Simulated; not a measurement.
Planning a run of the program on K2CdSe2O6 (R-3m). The input:

```yaml
crystal:
  lattice:
    - [2.84875, 1.6447265794, 6.3162]
    - [-2.84875, 1.6447265794, 6.3162]
    - [0.0, -3.2894531587, 6.3162]
  atoms:
    - { symbol: K, position: [0.8028368916, 0.8028368916, 0.8028368916] }
    - { symbol: K, position: [0.1971631084, 0.1971631084, 0.1971631084] }
    - { symbol: Cd, position: [0.0, 0.0, 0.0] }
    - { symbol: Se, position: [0.6229802507, 0.6229802507, 0.6229802507] }
    - { symbol: Se, position: [0.3770197493, 0.3770197493, 0.3770197493] }
    - { symbol: O, position: [0.7422192338, 0.269620956, 0.7422192338] }
    - { symbol: O, position: [0.7422192338, 0.7422192338, 0.269620956] }
    - { symbol: O, position: [0.269620956, 0.7422192338, 0.7422192338] }
    - { symbol: O, position: [0.2577807662, 0.730379044, 0.2577807662] }
    - { symbol: O, position: [0.730379044, 0.2577807662, 0.2577807662] }
    - { symbol: O, position: [0.2577807662, 0.2577807662, 0.730379044] }
kpoints:
  mp_grid: { grid: [4, 4, 4] }
hamiltonian:
  xc: pbe
  pseudopotentials: { kind: paw, paw: { folder: soft_1 } }
scf:
  occupations: { method: fixed }
gw:
  n_empty_bands: 288
  ecut_chi: 220
  qp_bands: [v1, c1]
  qp_kpoints: []
  bse:
    transition_bands: [v17, c7]
    qp_source: scissors
    spin: singlet
    broadening: 0.15
    e_max: 12
    de: 0.1
    n_excitons: 12
    scissors: 1.897
```

```sh
dft run input.yaml --threads 2 --pin off --max-ram 92160MiB --backend cuda --events-out ev --progress --plain --runs-dir out --devices 1 --max-vram 13GiB
```

**Question.** Estimate wall time and host memory on 1 × NVIDIA H100 80GB HBM3 (shared by 6 runs) with 2 threads of AMD EPYC 7R13 (Zen 3), shared host.

It took 57 s; on shared hardware allow 29 s to 1.9 min. Peak host memory was 4.2 GiB. The sizes that set the cost: 3465 plane waves a state, 13 irreducible k points, 341 bands summed, 1293 plane waves in the screening, 7616 rows in the electron-hole matrix and 11 SCF cycles.

The kernel grows as the square of the matrix size, and full diagonalisation as its cube.

[Paths, hosts, dates, memory and timing lines, banners, echoed tables and standing remarks are left out of the program output.]

[Logs are printed without paths, hosts, clocks, repeated set-up lines and the standing remarks that a program may print on its own settings, such as how far it seeks lower states.]

[Runs of the session that timed out or met a known fault of the program may be left out.]

[Cells called generated may have been cut or substituted from an entry of the Crystallography Open Database or the Materials Project.]

[Hosts, paths, dates, database ids (printed as entryN), source tags and the programs' standing remarks are cut or masked in the printed files.]
